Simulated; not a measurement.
Si, cell Si64, first heated far above this temperature, then brought to it [in the run: it was liquid; mean temperature 2126 K (target 2110 K); density 2.32 g/cm³; mean pressure -0.7 GPa against a target of 0; one k-point, which a denser mesh shifts by 0.1 GPa in pressure and 0.09 eV/Å in forces]. 

**Question.** Sketch as numbers the mass-weighted velocity spectrum (vibrational or phonon density of states, unit area over THz) that r2SCAN gives.

**Answer.** 
```json
[
 {"f (THz)": "0.4", "total": "0.19"},
 {"f (THz)": "1.3", "total": "0.14"},
 {"f (THz)": "2.3", "total": "0.10"},
 {"f (THz)": "3.3", "total": "0.085"},
 {"f (THz)": "4.3", "total": "0.075"},
 {"f (THz)": "5.3", "total": "0.065"},
 {"f (THz)": "6.3", "total": "0.060"},
 {"f (THz)": "7.2", "total": "0.057"},
 {"f (THz)": "8.2", "total": "0.057"},
 {"f (THz)": "9.2", "total": "0.051"},
 {"f (THz)": "10.2", "total": "0.044"},
 {"f (THz)": "11.2", "total": "0.033"},
 {"f (THz)": "12.1", "total": "0.024"},
 {"f (THz)": "13.1", "total": "0.017"},
 {"f (THz)": "14.1", "total": "0.012"},
 {"f (THz)": "15.1", "total": "0.009"},
 {"f (THz)": "16.1", "total": "0.007"},
 {"f (THz)": "17.0", "total": "0.005"},
 {"f (THz)": "18.0", "total": "0.004"},
 {"f (THz)": "19.0", "total": "0.003"},
 {"f (THz)": "20.0", "total": "0.002"},
 {"f (THz)": "21.0", "total": "0.002"},
 {"f (THz)": "21.9", "total": "0.001"},
 {"f (THz)": "22.9", "total": "0.001"},
 {"f (THz)": "23.9", "total": "0.001"}
]
```
Each row is the mean over a bin 1.0 THz wide; the run resolves 0.5 THz.
